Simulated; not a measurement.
Pair distribution function (total) of Si (diamond structure), cell Si64, begun in the crystal structure [in the run: it stayed crystalline; mean temperature 1043 K (target 1060 K); density 2.23 g/cm³, volume +4 % from the start crystal's; Γ point only, which a denser mesh shifts by -0.5 GPa in pressure and 0.06 eV/Å in forces], from MD at 1043 K. Computed with PBE (plane waves, PAW). Volume per atom 20.88 Å³, mean pressure -0.2 GPa.

```
r (Å) | g(r)
     1.50 |  0.00
     1.54 |  0.00
     1.58 |  0.00
     1.62 |  0.00
     1.66 |  0.00
     1.70 |  0.00
     1.74 |  0.00
     1.78 |  0.00
     1.82 |  0.00
     1.86 |  0.00
     1.90 |  0.00
     1.94 |  0.00
     1.98 |  0.00
     2.02 |  0.00
     2.06 |  0.01
     2.10 |  0.04
     2.14 | # 0.13
     2.18 | ### 0.49
     2.22 | ######## 1.15
     2.26 | ############### 2.20
     2.30 | ####################### 3.49
     2.34 | ########################### 4.13
     2.38 | ############################## 4.51
     2.42 | ########################### 4.03
     2.46 | ##################### 3.19
     2.50 | ############### 2.29
     2.54 | ########## 1.48
     2.58 | ###### 0.91
     2.62 | ### 0.44
     2.66 | ## 0.27
     2.70 | # 0.13
     2.74 |  0.06
     2.78 |  0.03
     2.82 |  0.01
     2.86 |  0.00
     2.90 |  0.01
     2.94 |  0.00
     2.98 |  0.00
     3.02 |  0.00
     3.06 |  0.00
     3.10 |  0.00
     3.14 |  0.00
     3.18 |  0.01
     3.22 |  0.01
     3.26 |  0.01
     3.30 |  0.01
     3.34 |  0.05
     3.38 |  0.07
     3.42 | # 0.11
     3.46 | # 0.20
     3.50 | ## 0.29
     3.54 | ### 0.48
     3.58 | ##### 0.70
     3.62 | ###### 0.95
     3.66 | ######### 1.34
     3.70 | ########### 1.64
     3.74 | ############# 1.97
     3.78 | ################ 2.42
     3.82 | ################# 2.60
     3.86 | ################### 2.89
     3.90 | ################### 2.86
     3.94 | ################### 2.84
     3.98 | ################# 2.53
     4.02 | ################ 2.35
     4.06 | ############# 1.97
     4.10 | ########### 1.73
     4.14 | ######### 1.40
     4.18 | ######## 1.19
     4.22 | ####### 1.09
     4.26 | ####### 1.09
     4.30 | ####### 1.10
     4.34 | ######## 1.20
     4.38 | ######### 1.31
     4.42 | ######### 1.42
     4.46 | ########### 1.63
     4.50 | ########### 1.67
     4.54 | ############ 1.75
     4.58 | ############ 1.74
     4.62 | ############ 1.74
     4.66 | ########### 1.58
     4.70 | ######### 1.42
     4.74 | ######## 1.23
     4.78 | ####### 1.07
     4.82 | ###### 0.84
     4.86 | ##### 0.70
     4.90 | ### 0.50
     4.94 | ### 0.41
     4.98 | ## 0.31
     5.02 | ## 0.25
     5.06 | # 0.22
```

Read off where the first shell ends and the number of neighbours in it.

g is nil from 2.9 to 3.2 Å, so any cut there serves; 4.0 neighbours in the shell, from n = 4πρ∫r²g(r)dr.
